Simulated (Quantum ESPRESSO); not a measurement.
Cs2RbSbBr6, space group Fm-3m (No. 225):

```
Cs2RbBr6Sb
1.0
    0.00000     6.10096     6.10096
    6.10096     0.00000     6.10096
    6.10096     6.10096     0.00000
Cs Rb Sb Br
2 1 1 6
Direct
  0.75000   0.75000   0.75000
  0.25000   0.25000   0.25000
  0.50000   0.50000   0.50000
  0.00000   0.00000   0.00000
  0.76906   0.23094   0.23094
  0.23094   0.76906   0.76906
  0.23094   0.76906   0.23094
  0.76906   0.23094   0.76906
  0.23094   0.23094   0.76906
  0.76906   0.76906   0.23094
```
The geometry is a computed Materials Project entry, not a measured one. It is Cs2RbSbBr6 in Fm-3m; whether this form has been observed was not checked. Stability against distortions was not tested.

```tsv
site	Wyckoff letter	site symmetry
Cs	c	-43m
Rb	b	m-3m
Sb	a	m-3m
Br	e	4mm
```

Cores are frozen. Against all-electron runs on small test molecules, this scheme's |Vzz| missed by −5 % on Br.

Where does symmetry force the field gradient to vanish or to be axial, and what does a PBE PAW density (pw.x of a modified build of Quantum ESPRESSO, JTH datasets) with the all-electron reconstruction of Petrilli and co-workers give?


```tsv
site	by symmetry	Vzz (a.u.)	η_Q
Cs	vanishes (cubic site)	0	–
Rb	vanishes (cubic site)	0	–
Sb	vanishes (cubic site)	0	–
Br	axial, η = 0 (an axis of order 3 or more)	2.284	0.00
```
